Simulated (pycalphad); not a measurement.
# Phase fractions of Sn-1.131Al (wt.%)

Computed with pycalphad from the COST 507 light-alloy database (1999), at 1 atm. The data set is of 1999 and partly superseded. Phase fractions are per mole of atoms.

| T (K) | liquid | fcc | bct (Sn) |
|---|---|---|---|
| 580 | 1.000 | - | - |
| 560 | 0.991 | 0.009 | - |
| 540 | 0.983 | 0.017 | - |
| 520 | 0.976 | 0.024 | - |
| 500 | - | 0.038 | 0.962 |
| 480 | - | 0.041 | 0.959 |
| 460 | - | 0.042 | 0.958 |
| 440 | - | 0.044 | 0.956 |
| 420 | - | 0.045 | 0.955 |
| 400 | - | 0.046 | 0.954 |
| 380 | - | 0.046 | 0.954 |
| 360 | - | 0.047 | 0.953 |
| 340 | - | 0.047 | 0.953 |
| 320 | - | 0.048 | 0.952 |
| 300 | - | 0.048 | 0.952 |
